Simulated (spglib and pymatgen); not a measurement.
The cell below is in an arbitrary setting: basis, origin, orientation and order of atoms are not standard.

```xyz
40
Lattice="10.0396 8.4968 -12.9447 -8.4978 -3.0707 3.3520 -10.2813 1.0770 11.8664" Properties=species:S:1:pos:R:3 pbc="T T T"
Nd    -7.4408    -0.4588     2.2447
Nd    -3.2187     6.1940    -0.5548
Nd    -2.9640     2.3785    -2.2789
Nd    -5.8345    -0.0435     5.5720
Nd    -8.1046     2.9170     3.6543
Nd   -15.1048     0.5143    10.8523
Nd    -0.6954     5.7595    -3.2292
Nd   -11.5075     0.8912    11.6437
Nd   -10.2042     3.2080     6.7089
Nd   -12.4875     0.4103     7.5935
Nd    -3.3258     0.1052     2.8319
Nd    -5.5960     3.0657     0.9142
Nd    -5.8360     6.2980     2.7040
Nd    -9.9641    -0.0242     4.9191
Nd    -8.4665     0.6437     8.7651
Nd     1.8280     5.3250    -5.9036
O    -12.4215     2.8625     7.4547
O     -3.6886     2.3204     2.0969
O     -4.8460     1.8337    -0.9598
O      3.6923     6.1649    -7.0916
O    -13.5809     0.0240    12.6367
O     -7.4864     1.8023     1.5537
O     -1.8233     5.3841     1.1740
O     -9.6072    -2.3619     5.3122
O     -5.0830     5.3541     0.6331
O     -6.0369     3.9536     3.1624
O     -1.0279     7.0651    -1.2465
O    -17.7880    -1.8340    14.2499
O    -13.0019     1.0216     9.8193
O     -8.1308     4.0752     5.7159
O     -5.3936    -0.9314     3.3238
O     -1.2332     2.2293    -0.6745
O     -6.5844     1.1885     7.4460
O    -12.4419    -1.8508     8.2845
O    -10.1973     0.7929     7.1606
O     -7.7418     0.7018     4.3893
O     -2.6532     4.7225    -2.3137
O      1.2624     6.7965    -4.1448
O     -8.7098     3.0777     8.5333
O     -0.3629     4.4539    -5.2120
```

Question: What is the symmetry of this crystal? Give space group, standard cell and sites.

Answer: Cubic, point group m-3, Pearson symbol cI80, bixbyite structure; the primitive cell holds 40 atoms. Sites, in one of the equivalent choices of origin:

Space group Ia-3 (No. 206); a = b = c = 11.1282 Å, α = β = γ = 90.00°

```csv
atom,site,symmetry,x,y,z
Nd,24d,2..,0.0000,0.2500,0.2805
Nd,8a,.-3.,0.0000,0.0000,0.0000
O,48e,1,0.1005,0.3593,0.1284
```

The structure is the DFT-relaxed one (GGA, GGA+U or r2SCAN) of Materials Project entry mp-1045. By spglib and pymatgen, symprec 0.01 Å.
